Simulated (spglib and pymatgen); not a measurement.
Input:

```xyz
18
Lattice="3.3232 0.0000 0.0000 -1.6616 2.8780 0.0000 0.0000 0.0000 20.2989" Properties=species:S:1:pos:R:3 pbc="T T T"
B      1.6616     0.9593     1.7447
B      0.0000     1.9187    18.5542
B      0.0000     1.9187    11.8942
B      1.6616     0.9593     8.4048
B      1.6616     0.9593     6.1640
B      0.0000     1.9187    14.1350
B      0.0000     1.9187    16.3134
B      1.6616     0.9593     3.9855
Rh     0.0000     0.0000    17.3034
Rh     0.0000     0.0000     2.9955
Rh     0.0000     0.0000     7.1540
Rh     0.0000     0.0000    13.1450
Rh     1.6616     0.9593    19.3370
Rh     0.0000     1.9187     0.9620
Rh     0.0000     1.9187     9.1875
Rh     1.6616     0.9593    11.1114
Rh     1.6616     0.9593    15.2242
Rh     0.0000     1.9187     5.0747
```

Question: Determine the space group and list the independent atoms.

Answer: Hexagonal, point group 6/mmm, Pearson symbol hP18; the primitive cell holds 18 atoms. Sites, in one of the equivalent choices of origin:

Space group P6₃/mmc (No. 194); a = 3.3232 Å, b = 3.3232 Å, c = 20.2989 Å, α = 90.00°, β = 90.00°, γ = 120.00°

```tsv
atom	site	symmetry	x	y	z
B	4f	3m.	0.6667	0.3333	0.0859
B	4f	3m.	0.6667	0.3333	0.1963
Rh	4e	3m.	0.0000	0.0000	0.1476
Rh	4f	3m.	0.3333	0.6667	0.0474
Rh	2c	-6m2	0.3333	0.6667	0.2500
```

The structure is the DFT-relaxed one (GGA, GGA+U or r2SCAN) of Materials Project entry mp-567926. (spglib and pymatgen; tolerance 0.01 Å.)
